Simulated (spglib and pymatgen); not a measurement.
Space group Fm-3m (No. 225); a = 9.120 Å, b = 9.120 Å, c = 9.120 Å, α = 90.00°, β = 90.00°, γ = 90.00°

```tsv
atom	site	symmetry	x	y	z
K	4b	m-3m	0.5000	0.5000	0.5000
Cs	8c	-43m	0.2500	0.2500	0.2500
Cu	4a	m-3m	0.0000	0.0000	0.0000
F	24e	4m.m	0.0000	0.0000	0.2134
```

Task: List the spots of the zero-order Laue zone for the beam along [100].

Result: one of each Friedel pair, out to 0.69 1/Å (kinematic intensities, thin crystal, no double diffraction; above 0.5 % of the strongest):

```csv
hkl,g (1/Å),d (Å),I (%)
020,0.219,4.560,7.1
002,0.219,4.560,7.1
022,0.310,3.224,72
0 2 -2,0.310,3.224,72
040,0.439,2.280,100
004,0.439,2.280,100
042,0.490,2.039,2.5
0 4 -2,0.490,2.039,2.5
024,0.490,2.039,2.5
0 2 -4,0.490,2.039,2.5
044,0.620,1.612,49
0 4 -4,0.620,1.612,49
062,0.693,1.442,21
0 6 -2,0.693,1.442,21
026,0.693,1.442,21
0 2 -6,0.693,1.442,21
```

The structure is the DFT-relaxed one (GGA, GGA+U or r2SCAN) of Materials Project entry mp-6968. Worked out with spglib and pymatgen to 0.01 Å.
